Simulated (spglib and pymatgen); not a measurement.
Total pair distribution g(r) of the ideal crystal, all pairs weighted alike, broadened by a Gaussian of σ = 0.08 Å:

(r (Å), g(r)): (1.0, 0.00); (1.1, 0.01); (1.2, 0.17); (1.3, 1.27); (1.4, 1.95); (1.5, 0.64); (1.6, 0.04); (1.7, 0.03); (1.8, 0.46); (1.9, 1.83); (2.0, 1.53); (2.1, 0.27); (2.2, 0.04); (2.3, 0.32); (2.4, 0.67); (2.5, 0.37); (2.6, 0.86); (2.7, 2.84); (2.8, 3.56); (2.9, 1.61); (3.0, 0.45); (3.1, 0.97); (3.2, 0.92); (3.3, 0.28); (3.4, 0.54); (3.5, 0.84); (3.6, 0.60); (3.7, 1.46); (3.8, 1.47); (3.9, 0.87); (4.0, 1.04); (4.1, 0.68); (4.2, 0.50); (4.3, 0.37); (4.4, 0.95); (4.5, 2.04); (4.6, 1.76); (4.7, 1.33); (4.8, 0.66); (4.9, 0.41); (5.0, 0.26); (5.1, 0.40); (5.2, 1.03); (5.3, 2.15); (5.4, 1.56); (5.5, 0.87); (5.6, 0.91); (5.7, 1.11); (5.8, 0.82); (5.9, 1.01); (6.0, 1.12)

**Question.** To which candidate does the pair distribution belong?
A. AlBO3, R-3c, hexagonal axes (No. 167), a = b = 4.5055 Å, c = 13.9029 Å, α = β = 90.00°, γ = 120.00°
B. AlPO4, P6₃mc (No. 186), a = b = 5.2860 Å, c = 8.6294 Å, α = β = 90.00°, γ = 120.00°
C. AlWO4, Cmmm (No. 65), a = 6.3435 Å, b = 6.6434 Å, c = 2.8222 Å, α = β = γ = 90.00°
D. AlClO, Pmmn, origin choice 1 (No. 59), a = 3.1414 Å, b = 3.6190 Å, c = 7.9260 Å, α = β = γ = 90.00°

**Answer.** A, AlBO3, R-3c, hexagonal axes (No. 167), a = b = 4.5055 Å, c = 13.9029 Å, α = β = 90.00°, γ = 120.00°

Other candidates: AlPO4, DFT-relaxed, Materials Project mp-545974; AlWO4, DFT-relaxed, Materials Project mp-1182867; AlClO, DFT-relaxed, Materials Project mp-27863.

Coordinates from mp-8110 of the Materials Project (computed, not measured). Analysis: spglib and pymatgen, 0.01 Å.
